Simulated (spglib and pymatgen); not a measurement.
Space group Cmcm (No. 63); a = 4.604 Å, b = 11.093 Å, c = 3.947 Å, α = 90.00°, β = 90.00°, γ = 90.00°

```tsv
atom	site	symmetry	x	y	z
Eu	4c	m2m	0.0000	0.1418	0.7500
Si	4c	m2m	0.0000	0.5651	0.2500
```

Question: Generate every atomic position in the conventional cell.

Answer: 8 atoms, in fractional coordinates:

```csv
atom,x,y,z
Eu,0.0000,0.1418,0.7500
Eu,0.0000,0.8582,0.2500
Eu,0.5000,0.3582,0.2500
Eu,0.5000,0.6418,0.7500
Si,0.0000,0.4349,0.7500
Si,0.0000,0.5651,0.2500
Si,0.5000,0.0651,0.2500
Si,0.5000,0.9349,0.7500
```

Coordinates from mp-21279 of the Materials Project (computed, not measured). (spglib and pymatgen; tolerance 0.01 Å.)
